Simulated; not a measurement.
Molecule: SiF (charge 0, doublet). 
Coordinates optimised at B3LYP-D3(BJ)/def2-TZVP:
SMILES: F[Si]
```xyz
2

Si     0.0000     0.0000    -0.6335
F      0.0000     0.0000     0.9854
```
Charge 0, spin multiplicity 2.

Basis-set convergence of Hartree-Fock and MP2 correlation energies (hartree) with the program. Cores are frozen in the correlated levels unless marked. UHF or UKS for open shells. Spin-orbit coupling is left out. No relativistic terms.

```
basis            functions       E(HF)  E(corr, MP2)
---------------  ---------  ----------  ------------
aug-cc-pV(D+d)Z         55  -388.38211      -0.26909
aug-cc-pV(T+d)Z        101  -388.42055      -0.33564
aug-cc-pV(Q+d)Z        169  -388.43101      -0.36089
```

Extrapolating the two largest sets (X = 3 and 4) as X^-3: E(corr) = (64·(-0.36089) - 27·(-0.33564))/37 = -0.3793 Eh, an estimate of the basis-set limit. The largest set recovers 95.1 % of it, the smallest 70.9 %.
